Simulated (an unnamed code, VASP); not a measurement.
**HfTa2 (HfTa2 in the C11b ordering): VASP beside the unnamed code**

Aim: how closely do two programs agree when they are given the same cell, functional and k mesh? The cell is generated by rule, not measured, and may not be a known phase. The cell is taken from a series of runs on this material, whose earlier steps may have relaxed, scaled, displaced or heated it; both programs get it as it stands.

Calculated with the unnamed code; plane waves, with VASP 6.6.1 beside it; PBEsol.

## (1) The starting structure

It takes space group I4/mmm (No. 139, tetragonal). The conventional cell has a = 3.342 Å, b = 3.342 Å, c = 10.172 Å, α = 90.00°, β = 90.00°, γ = 90.00°. Hf has 10 Ta at 2.99 to 3.26 Å and 4 Hf at 3.34 Å nearest. Nearest to Ta lie 4 Ta at 2.76 Å and 5 Hf at 2.99 to 3.26 Å. Farther neighbours are not listed.

## (2) the unnamed code: relaxation of cell and atoms, PBEsol, pair 1

The unnamed code runs on its default PAW (the set named soft_2) files.

The relaxed volume is the usual yardstick between codes: in a stiff, nearly cubic crystal its relative difference is about their pressure difference at one cell divided by the bulk modulus.

Contents of input.yaml:

```yaml
crystal:
  lattice:
    - [3.3417091782, 0.0, 0.0]
    - [0.0, 3.3417091782, 0.0]
    - [1.6708545891, 1.6708545891, 5.086175813]
  atoms:
    - { symbol: Hf, position: [0.0, 0.0, 0.0] }
    - { symbol: Ta, position: [0.6797826852, 0.6797826852, 0.6404346297] }
    - { symbol: Ta, position: [0.3202173148, 0.3202173148, 0.3595653703] }
kpoints:
  mp_grid: { grid: [8, 8, 8] }
hamiltonian:
  xc: pbesol
scf:
  occupations: { method: methfessel_paxton, width: 0.2 }
output:
  forces: true
  stress: true
  eigenvalues: true
relax:
  adjacent_minimum: "off"
  f_tol: 0.001
  max_steps: 60
  cell: { stress_tol: 0.01 }
```

On the command line:

```sh
$ dft run input.yaml --threads 4 --pin off --max-ram 8192MiB --backend cpu --events-out ev --progress --plain --runs-dir out
```

Numbers of over 12 decimals in the logs are rounded to 6 here.

Log:

```text
Engine: dft, aarch64-unknown-linux-gnu
Pseudopotentials: kind: paw
Pseudopotential: Hf, paw, valence charge 26, recommended cutoff 420 eV (normal), Hf.paw
Pseudopotential: Ta, paw, valence charge 13, recommended cutoff 420 eV (normal), Ta.paw
Functional definition: PBEsol
  exchange = pbesol_x
  correlation = pbesol_c
Crystal: 3 atoms, lattice volume = 56.797 Å³
Basis set: ecut = 420 eV, 1125 PW (Γ), exchange–correlation on 48×48×80 points (8 copies of the dense FFT grid, shifted against one another)
Bands: 32, of which v1, the nominal top of the filled ones, is band 26 counted from 1 (25 counted from 0)
Symmetry: 16 space group operations
Space group: I4/mmm (ITA 139), of the structure as read, at distance tolerance 3.8e-5 Å
k-points: 59 of 512
Non-local potential: Hf, projectors of the file, l = 0: 3, l = 1: 2, l = 2: 2, l = 3: 3
Non-local potential: Ta, projectors of the file, l = 0: 3, l = 1: 2, l = 2: 2, l = 3: 1
PAW form: soft (Blöchl's): semilocal exchange-correlation on the pseudo side does not see the compensation charge
PAW frozen core: Hf, regenerated for the run's functional, and the local potential with it (the file was generated under x = pbe(κ = 0.804, μ = 0.219515), c = pbe(β = 0.066725))
PAW frozen core: Ta, regenerated for the run's functional, and the local potential with it (the file was generated under x = pbe(κ = 0.804, μ = 0.219515), c = pbe(β = 0.066725))
PAW one-centre angular grid: Hf, 590 points (default); XC on 64 Gauss nodes
PAW one-centre angular grid: Ta, 590 points (default); XC on 64 Gauss nodes
Initial density: superposition of atomic densities (neutral atoms: chi_scale 0, normalization atom), corrected by the library's trained network
Initial wavefunctions: pseudopotential atomic-orbital guess
Functional: x = pbesol(κ = 0.804, μ = 0.123457), c = pbesol(β = 0.046)
SCF iter   1: F=—  HF=-35210.787458 eV  |F-HF|=—  |Δ(HF+E_count)|=         —  Δρ=5.24e-3  dr2=4.42e-2  ethr=1.77e-3  ⟨swp⟩=4.8  Hψ=7243  notcnv=0
preconditioner: auto → Kerker (q_TF=auto, 2.688 Å⁻¹)  [metal: Δε(μ)=0.025 eV  Ē_g=9.186 eV  σ=0.200 eV  W_gap=0.10  n_scr=24 (ndim 8)  ℏωp=26.1 eV  f_vac=0.000  D(μ)=3.42/eV (n_scr^D=32)]
SCF iter   2: F=—  HF=-35210.782149 eV  |F-HF|=—  |Δ(HF+E_count)|=   5.31e-3  S|Δr|=    0.00e0  Δρ=3.06e-3  dr2=1.40e-2  ethr=8.50e-5  ⟨swp⟩=1.1  Hψ=2370  notcnv=0
SCF iter   3: F=—  HF=-35210.779384 eV  |F-HF|=—  |Δ(HF+E_count)|=   2.77e-3  S|Δr|=    0.00e0  Δρ=8.18e-4  dr2=7.17e-4  ethr=2.68e-5  ⟨swp⟩=2.0  Hψ=2674  notcnv=0
SCF iter   4: F=—  HF=-35210.778822 eV  |F-HF|=—  |Δ(HF+E_count)|=   5.62e-4  S|Δr|=    0.00e0  Δρ=4.03e-4  dr2=1.37e-4  ethr=1.38e-6  ⟨swp⟩=2.0  Hψ=3262  notcnv=0
SCF iter   5: F=—  HF=-35210.778773 eV  |F-HF|=—  |Δ(HF+E_count)|=   4.92e-5  S|Δr|=    0.00e0  Δρ=1.03e-4  dr2=5.32e-6  ethr=2.64e-7  ⟨swp⟩=2.0  Hψ=2678  notcnv=0
SCF iter   6: F=—  HF=-35210.778766 eV  |F-HF|=—  |Δ(HF+E_count)|=   6.55e-6  S|Δr|=    0.00e0  Δρ=2.35e-5  dr2=2.90e-7  ethr=1.02e-8  ⟨swp⟩=2.0  Hψ=3237  notcnv=0
SCF iter   7: F=-35210.778766 eV  HF=-35210.778766 eV  |F-HF|=4.07e-10  |Δ(HF+E_count)|=   9.22e-8  S|Δr|=    0.00e0  Δρ=3.39e-6  dr2=6.51e-9  ethr=1.92e-10  ⟨swp⟩=6.5  Hψ=7215  notcnv=0
SCF 1 converged in 7 iterations: F = -35210.778766 eV  dr2 = 6.51e-9
  greatest PAW one-centre occupation: 1.000 electrons in one spin orbital (limit 2), on the Ta atom at site 2 (counted from 0), in its partial waves of l = 0
relax step   1: F+E_penalty+E_count = -35210.77876612 eV  Δ(F+E_penalty+E_count) = +0.000e0 eV  max|allowed force component| = 5.666e-2 eV/Å  Δτ_max = 0.0000 Å  P = -0.330 GPa  Ω = 56.797 Å³  (7 SCF iters, dr2 threshold 1.00e-7 eV, accepted)
[...]
relax step   3: F+E_penalty+E_count = -35210.77911723 eV  Δ(F+E_penalty+E_count) = -3.511e-4 eV  max|allowed force component| = 3.013e-4 eV/Å  Δτ_max = 0.0033 Å  P = -0.034 GPa  Ω = 56.726 Å³  energy of the carried Pulay correction = +2.255e-5 eV  (10 SCF iters, accepted)
[...]
relax step   4: F+E_penalty+E_count = -35210.77912432 eV  Δ(F+E_penalty+E_count) = -7.091e-6 eV  max|allowed force component| = 2.219e-6 eV/Å  Δτ_max = 0.0001 Å  P = +0.012 GPa  Ω = 56.710 Å³  energy of the carried Pulay correction = +2.762e-5 eV  (4 SCF iters, dr2 threshold 4.99e-9 eV, accepted)
[...]
relax step   5: F+E_penalty+E_count = -35210.77912326 eV  Δ(F+E_penalty+E_count) = +1.068e-6 eV  max|allowed force component| = 1.539e-5 eV/Å  Δτ_max = 0.0000 Å  P = +0.000 GPa  Ω = 56.714 Å³  energy of the carried Pulay correction = +2.630e-5 eV  (4 SCF iters, dr2 threshold 5.71e-10 eV, accepted)
[...]
relax step   6: F+E_penalty+E_count = -35210.77910125 eV  Δ(F+E_penalty+E_count) = +2.201e-5 eV  max|allowed force component| = 1.170e-6 eV/Å  Δτ_max = 0.0000 Å  P = -0.000 GPa  Ω = 56.714 Å³  stress off target by 8.17e-4 GPa  SCF on the basis re-selected at this cell (its energy is not comparable with the rows above)  (5 SCF iters)
basis re-selected at this cell: Δ(F+E_penalty+E_count) = +2.201e-5 eV, ΔP = -0.000 GPa vs the last step (what re-selecting the basis moved, of the pressure what is left beyond the Pulay correction that the steps carried, after the strain that the cell walked since its last selection, with what the two solves' SCF thresholds leave and, on support functions, any second-order correction that the steps lacked; it is no m [...]
SCF converged after 5 iterations
Stability not checked: this state was not tested for a lower state beside it, because cold or Methfessel-Paxton smearing, or corrected tetrahedra, fill the levels in a way that the test cannot read (fill_not_monotonic; see scf.lower_state_search)
Free energy (F): -35210.779101 eV
Harris-Foulkes:  -35210.779101 eV  (|F-HF|=1.46e-11)
Internal energy: -35210.782806 eV  (E = F + TS)
E sigma→0 (E₀):  -35210.780027 eV
Entropy (-TS):   0.003705 eV (1.235 meV/atom)
Fermi energy:    19.456490 eV
--- Per-component energies (eV) ---
  E_band       = -144.670785
  E_kinetic    = 1159.583625
  E_local      = -6567.495025  (includes V_loc(G=0)·N_el)
  E_nonlocal   = -1202.125008
  E_hartree    = 2976.228969
  E_xc         = -732.390942
  E_vxc        = -674.524835  (∫ρ·V_xc dr)
  E_paw        = -23353.162506  (= ΣΔE_a)
  E_vpaw       = 1187.432228  (= ΣTr[D̂ρ^β])
  E_aug_tail   = 0.000295  (compensation charges beyond the density's cutoff)
  E_ewald      = -7493.100600
  E_core_change = 1.678385  (= ΣΔE_core)
  E_smearing   = 0.003705  (= −TS)
  E_closure    = 0.000000  (closes the sum)
  Σ components = -35210.779101   (vs F -35210.779101, Δ=0.00e0)
--- Forces (eV/Å), atoms counted from 1 ---
  atom   1  Hf    -0.00000000     0.00000000     0.00000000
  atom   2  Ta    -0.00000000     0.00000000     0.00000117
  atom   3  Ta     0.00000000     0.00000000    -0.00000117
  max |Σ_I F_I| component: 2.12e-22 eV/Å
--- Stress (GPa, compression-positive) ---
       -0.000753       0.000000      -0.000000
        0.000000      -0.000753       0.000000
       -0.000000       0.000000       0.000817
  P = ⅓ Tr σ = -0.0002 GPa (-0.002 kbar)
--- Band table (eV; the first three rows and the last of 59) ---
  k-point 0: bands = [... 22 lower, 16.9245, 17.9280, 20.1501, 20.4456, 20.4456, 21.8727, 21.8727, 22.6137, ... 2 higher]
  k-point 1: bands = [... 22 lower, 16.7576, 18.2261, 20.1960, 20.4258, 20.4258, 21.4236, 21.4236, 23.1298, ... 2 higher]
  k-point 2: bands = [... 22 lower, 16.4142, 18.8979, 20.3195, 20.3829, 20.3829, 20.9176, 20.9176, 22.7096, ... 2 higher]
  k-point 58: bands = [... 22 lower, 18.0539, 18.4065, 18.5054, 18.5054, 20.4254, 20.4254, 23.2766, 23.5058, ... 2 higher]
--- Relaxed structure (5 steps of the walk, 4 accepted, 1 SCFs on fresh bases) ---
  F+E_penalty+E_count = -35210.77910125 eV   max|allowed force component| = 1.170e-6 eV/Å   (the final SCF, on the basis selected at the relaxed cell)
  cell:  # Å, volume = 56.7140 Å³
    - [3.342340, 0, 0.0]
    - [0, 3.342340, 0.0]
    - [1.671170, 1.671170, 5.076790]
  atoms:
    - { symbol: Hf, position: [0, 0, 0.0] }
    - { symbol: Ta, position: [0.680098, 0.680098, 0.639803] }
    - { symbol: Ta, position: [0.319902, 0.319902, 0.360197] }
```

Run time: 9.7 s. Hardware: 4 threads of Arm Neoverse V1, shared host; peak memory 0.45 GiB.

Reading the cycles: dr2 is the Hartree energy of the density residual (eV), the measure of convergence; HF is the Harris–Foulkes estimate of the energy, which meets the free energy F at convergence.

## (3) VASP: relaxation of cell and atoms, PBEsol, pair 1

The same cell, functional, mesh and smearing now go to VASP, with its own data sets.

Lines of VASP's logs that name or quote its potential files are left out.

Contents of INCAR:

```
SYSTEM = HfTa2
PREC = Accurate
ENCUT = 500
EDIFF = 1E-07
NELM = 120
ISMEAR = 1
SIGMA = 0.2
LREAL = .FALSE.
ALGO = Normal
GGA = PS
NBANDS = 22
LASPH = .TRUE.
LORBIT = 11
LWAVE = .FALSE.
LCHARG = .FALSE.
ISIF = 3
IBRION = 2
NSW = 80
EDIFFG = -0.005
GGA_COMPAT = .FALSE.
NELMIN = 4
KPAR = 2
```

Contents of POSCAR:

```
HfTa2
1.0
    3.3417090000      0.0000000000      0.0000000000
    0.0000000000      3.3417090000      0.0000000000
    1.6708550000      1.6708550000      5.0861760000
Hf Ta
1 2
Direct
    0.0000000000      0.0000000000      0.0000000000
    0.6797826132      0.6797826132      0.6404345819
    0.3202173868      0.3202173868      0.3595654181
```

Contents of KPOINTS:

```
Automatic mesh
0
Gamma
8 8 8
0 0 0
```

The projector-augmented-wave data sets are Hf_pv and Ta_pv (PBE family, release 64).

On the command line:

```sh
$ mpirun -np 2 vasp_std
```

Log:

```text
[banner, memory and clock lines left out]
running    2 mpi-ranks, on    1 nodes
 distrk:  each k-point on    1 cores,    2 groups
 distr:  one band on    1 cores,    1 groups

 POSCAR found type information on POSCAR HfTa
 POSCAR found :  2 types and       3 ions
|                                                                             |
|               ----> ADVICE to this user running VASP <----                  |
|                                                                             |
|     You enforced a specific xc type in the INCAR file but a different       |
|     [... a line on the potential file left out ...]
|     I HOPE YOU KNOW WHAT YOU ARE DOING!                                     |
|                                                                             |

 LDA part: xc-table for (Slater+PW92), standard interpolation
 POSCAR, INCAR and KPOINTS ok, starting setup
 FFT: planning ... GRIDC
 FFT: planning ... GRID_SOFT
 FFT: planning ... GRID
 WAVECAR not read
 entering main loop
       N       E                     dE             d eps       ncg     rms          rms(c)
DAV:   1     0.221614187683E+03    0.22161E+03   -0.17384E+04  2596   0.143E+03
DAV:   2    -0.285724017473E+02   -0.25019E+03   -0.24127E+03  2968   0.387E+02
DAV:   3    -0.366052716074E+02   -0.80329E+01   -0.77141E+01  3450   0.599E+01
DAV:   4    -0.367280229622E+02   -0.12275E+00   -0.12211E+00  3080   0.713E+00
DAV:   5    -0.367312149621E+02   -0.31920E-02   -0.31889E-02  3388   0.882E-01    0.535E+01
DAV:   6    -0.356947751242E+02    0.10364E+01   -0.12731E+00  3108   0.809E+00    0.328E+01
DAV:   7    -0.354452975041E+02    0.24948E+00   -0.17804E+00  2958   0.966E+00    0.323E+00
DAV:   8    -0.353836255014E+02    0.61672E-01   -0.28478E-01  3436   0.315E+00    0.299E+00
DAV:   9    -0.353757576198E+02    0.78679E-02   -0.48991E-02  3174   0.144E+00    0.472E-01
DAV:  10    -0.353754005028E+02    0.35712E-03   -0.29556E-03  3086   0.369E-01    0.681E-02
DAV:  11    -0.353754153449E+02   -0.14842E-04   -0.16017E-04  3262   0.658E-02    0.401E-02
DAV:  12    -0.353754151409E+02    0.20400E-06   -0.54081E-06  3274   0.143E-02    0.224E-02
DAV:  13    -0.353754135109E+02    0.16300E-05   -0.12017E-06  3194   0.870E-03    0.420E-03
DAV:  14    -0.353754136856E+02   -0.17472E-06   -0.16128E-07  2358   0.276E-03    0.155E-03
DAV:  15    -0.353754137027E+02   -0.17159E-07   -0.28366E-08  1730   0.121E-03
   1 F= -.35375414E+02 E0= -.35376651E+02  d E =-.353754E+02
[...]
2 F= -.35374991E+02 E0= -.35376326E+02  d E =0.422388E-03
[...]
3 F= -.35375705E+02 E0= -.35376978E+02  d E =-.291356E-03
[...]
4 F= -.35375797E+02 E0= -.35377056E+02  d E =-.914610E-04
 trial-energy change:   -0.000091  1 .order   -0.000092   -0.000145   -0.000039
 step:   1.1953(harm=  1.1953)  dis= 0.00146  next Energy=   -35.375804 (dE=-0.988E-04)
 bond charge predicted
       N       E                     dE             d eps       ncg     rms          rms(c)
DAV:   1    -0.353758238500E+02   -0.27274E-04   -0.29484E-03  2620   0.426E-01    0.493E-02
DAV:   2    -0.353758110312E+02    0.12819E-04   -0.12790E-04  3208   0.855E-02    0.180E-02
DAV:   3    -0.353758042896E+02    0.67416E-05   -0.91583E-06  3262   0.217E-02    0.637E-03
DAV:   4    -0.353758035401E+02    0.74947E-06   -0.11182E-06  3446   0.715E-03    0.428E-03
DAV:   5    -0.353758034043E+02    0.13586E-06   -0.56789E-08  1876   0.158E-03    0.514E-04
DAV:   6    -0.353758033961E+02    0.81563E-08   -0.15215E-08  1658   0.803E-04
   5 F= -.35375803E+02 E0= -.35377059E+02  d E =-.983377E-04
 curvature:  -0.67 expect dE=-0.104E-06 dE for cont linesearch -0.267E-09
 trial: gam=-0.00779 g(F)=  0.132E-07 g(S)=  0.142E-06 ort =-0.272E-06 (trialstep = 0.942E+00)
 search vector abs. value=  0.171E-06
 reached required accuracy - stopping structural energy minimisation
```

OUTCAR, selected parts (step 3):

```text
ion  position               nearest neighbor table
   1  0.000  0.000  0.000-   2 2.99   3 2.99   2 2.99   3 2.99   3 2.99   2 2.99   3 2.99   2 2.99
                             3 3.26   2 3.26
   2  0.680  0.680  0.640-   3 2.76   3 2.76   3 2.76   3 2.76   1 2.99   1 2.99   1 2.99   1 2.99
                             1 3.26
   3  0.320  0.320  0.360-   2 2.76   2 2.76   2 2.76   2 2.76   1 2.99   1 2.99   1 2.99   1 2.99
                             1 3.26

  LATTYP: Found a body centered tetragonal cell.
 ALAT       =     3.3417090000
 C/A-ratio  =     3.0440567985

 Subroutine GETGRP returns: Found 16 space group operations
 (whereof 16 operations were pure point group operations)

The static configuration has the point symmetry D_4h.

 Found     59 irreducible k-points:

   k-points           NKPTS =     59   k-points in BZ     NKDIM =     59   number of bands    NBANDS=     22

   dimension x,y,z NGX =    24 NGY =   24 NGZ =   42
   dimension x,y,z NGXF=    48 NGYF=   48 NGZF=   84

   ENCUT  =  500.0 eV  36.75 Ry    6.06 a.u.   6.09  6.09 10.23*2*pi/ulx,y,z

   NELECT =      32.0000    total number of electrons

 k-points in reciprocal lattice and weights: Automatic mesh
   0.00000000  0.00000000  0.00000000       0.002
   0.12500000  0.00000000  0.00000000       0.016
   0.25000000  0.00000000  0.00000000       0.016
   0.37500000  0.00000000 -0.00000000       0.016
   0.50000000  0.00000000  0.00000000       0.008
   0.12500000  0.12500000  0.00000000       0.016
   0.25000000  0.12500000  0.00000000       0.031
   0.37500000  0.12500000  0.00000000       0.031
   0.50000000  0.12500000  0.00000000       0.031
[...]
-0.12500000 -0.12500000  0.37500000       0.008
   0.00000000  0.00000000  0.50000000       0.002

 average (electrostatic) potential at core
       1 -36.0457       2 -36.3313       3 -36.3313

 E-fermi :   5.1973

 k-point     1 :       0.0000    0.0000    0.0000
  band No.  band energies     occupation
    ...
     10      -2.5126      2.00000
     11       2.2284      2.00000
     12       2.5329      2.00000
     13       2.6707      2.00000
     14       3.6668      2.00000
     15       5.8954     -0.00001
     16       6.1930     -0.00000
     17       6.1930     -0.00000
     18       7.6033     -0.00000
     19       7.6033     -0.00000
    ...

 k-point     2 :       0.1250    0.0000    0.0000
  band No.  band energies     occupation
    ...
     10      -2.1360      2.00000
     11       2.2586      2.00000
     12       2.5596      2.00000
     13       2.8196      2.00000
     14       3.8203      2.00000
     15       5.6234     -0.01025
     16       6.1748     -0.00000
     17       6.2074     -0.00000
     18       7.0783     -0.00000
     19       7.2109     -0.00000
    ...

 k-point     3 :       0.2500    0.0000    0.0000
  band No.  band energies     occupation
    ...
     11       1.8828      2.00000
     12       2.4411      2.00000
     13       3.4211      2.00000
     14       4.5523      2.00005
     15       4.8955      2.05447
     16       5.5545     -0.02994
     17       5.9650     -0.00000
     18       6.7440     -0.00000
     19       6.9531     -0.00000
     20       7.4555     -0.00000
    ...

  Total        0.0016192      0.0016192      0.0018995      0.0000000      0.0000000      0.0000000
  in kB        0.0457777      0.0457777      0.0537001      0.0000000      0.0000000      0.0000000
  external PRESSURE =       0.0484185 kB  Pullay stress =       0.0000000 kB

  energy-cutoff  :      500.00
  volume of cell :       56.67
      direct lattice vectors                 reciprocal lattice vectors
     3.342330958 -0.000000000 -0.000000001     0.299192394 -0.000000000 -0.098559822
    -0.000000000  3.342330958 -0.000000001    -0.000000000  0.299192394 -0.098559822
     1.671165978  1.671165978  5.073062629     0.000000000  0.000000000  0.197119585

 POSITION                                       TOTAL-FORCE (eV/Angst)
 -----------------------------------------------------------------------------------
      3.34233      3.34233     -0.00000         0.000000      0.000000      0.000000
      3.34233      3.34233      3.24663         0.000000      0.000000      0.000370
      1.67117      1.67117      1.82644        -0.000000     -0.000000     -0.000370
 -----------------------------------------------------------------------------------
    total drift:                                0.000000     -0.000000      0.000000

  FREE ENERGIE OF THE ION-ELECTRON SYSTEM (eV)
  ---------------------------------------------------
  free  energy   TOTEN  =       -35.3758033961 eV

  energy  without entropy=      -35.3795708610  energy(sigma->0) =      -35.37705922

 reached required accuracy - stopping structural energy minimisation

 total charge
# of ion       s       p       d       tot
------------------------------------------
    1        0.384   6.454   1.646   8.484
    2        0.382   6.146   2.462   8.989
    3        0.382   6.146   2.462   8.989
--------------------------------------------------
tot          1.147  18.746   6.569  26.463

[... 3 further parts left out ...]
```

## (4) Differences

Known differences besides the potentials themselves: the data sets hold 52 valence electrons in the unnamed code (on its default PAW (the set named soft_2) files) and 32 in VASP; the cutoff is 420 eV in the unnamed code and 500 eV in VASP; the unnamed code makes its cores anew for this functional, VASP keeps those of its PBE data sets; the unnamed code adds a Pulay correction to the stress that steers its cell, VASP none. Total energies have different zeros and are not compared.

Compared:

```
                                         quantity  unnamed  VASP  difference
                                      volume (Å³)   56.71  56.67     +0.07 %
edge a after relaxation, in the typed setting (Å)   3.342  3.342     +0.00 %
edge c after relaxation, in the typed setting (Å)   5.600  5.597     +0.06 %
```

[end of part 1 of 2]

[Lines on the potential files, build, host, timing and source positions are cut from VASP's logs without a mark.]

[Logs are printed without paths, hosts, clocks, repeated set-up lines and the standing remarks that a program may print on its own settings, such as how far it seeks lower states.]

[Hosts, paths, dates, database ids (printed as entryN), source tags and the programs' standing remarks are cut or masked in the printed files.]

[VASP runs that did not converge can be left out without a line of their own.]
